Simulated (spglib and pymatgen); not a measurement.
ZrCu5 in F-43m

Space group F-43m (No. 216); a = 6.823 Å, b = 6.823 Å, c = 6.823 Å, α = 90.00°, β = 90.00°, γ = 90.00°

| atom | site | symmetry | x | y | z |
|---|---|---|---|---|---|
| Zr | 4a | -43m | 0.0000 | 0.0000 | 0.0000 |
| Cu | 4d | -43m | 0.7500 | 0.7500 | 0.7500 |
| Cu | 16e | .3m | 0.3759 | 0.3759 | 0.3759 |

All Zr atoms are moved by 0.15 Å along [010], the rest is kept.

Task: Which space group has the crystal after this change?

Result: Orthorhombic, point group mm2 (order 4, from 24), Pearson symbol oI12. Sites in one of the equivalent settings:

Space group Imm2 (No. 44); a = b = 4.8247 Å, c = 6.8231 Å, α = β = γ = 90.00°

```json
[
 {"atom": "Zr", "site": "2a", "symmetry": "mm2", "x": "0.0000", "y": "0.0000", "z": "0.0220"},
 {"atom": "Cu", "site": "2b", "symmetry": "mm2", "x": "0.5000", "y": "0.0000", "z": "0.2500"},
 {"atom": "Cu", "site": "4c", "symmetry": ".m.", "x": "0.2482", "y": "0.0000", "z": "0.6241"},
 {"atom": "Cu", "site": "4d", "symmetry": "m..", "x": "0.0000", "y": "0.2482", "z": "0.3759"}
]
```

Structure: Materials Project mp-30603, relaxed with DFT. By spglib and pymatgen, symprec 0.01 Å.
